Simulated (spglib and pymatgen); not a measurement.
# Sr(SiAu)₂: one structure

An unreduced description of a crystal follows.

```xyz
10
Lattice="10.7576 1.0522 -2.2163 -7.7951 -2.5516 -2.7156 2.6258 2.8973 -4.4787" Properties=species:S:1:pos:R:3 pbc="T T T"
Au     0.0682    -1.0685    -3.7045
Au    -1.3924     1.2163    -5.2765
Au     1.1922     1.0434    -1.6793
Au     5.2787     1.6560    -4.5860
Si     2.9039     1.5801    -5.6146
Si     0.9824     1.2921    -4.2478
Si    -2.3066    -1.1443    -4.7330
Si    -4.2280    -1.4324    -3.3663
Sr     8.6142     1.8758    -4.2408
Sr     6.0296     2.0487    -7.8380
```

Problem. Reduce this cell to its standard setting and name the space group.

Solution. Tetragonal, point group 4/mmm, Pearson symbol tI10; the primitive cell holds 5 atoms. Sites, in one of the equivalent choices of origin:

Space group I4/mmm (No. 139); a = b = 4.433 Å, c = 10.104 Å, α = β = γ = 90.00°

| atom | site | symmetry | x | y | z |
|---|---|---|---|---|---|
| Sr | 2a | 4/mmm | 0.0000 | 0.0000 | 0.0000 |
| Si | 4e | 4mm | 0.0000 | 0.0000 | 0.3824 |
| Au | 4d | -4m2 | 0.0000 | 0.5000 | 0.2500 |

Structure: Materials Project mp-7365, relaxed with DFT. (spglib and pymatgen; tolerance 0.01 Å.)
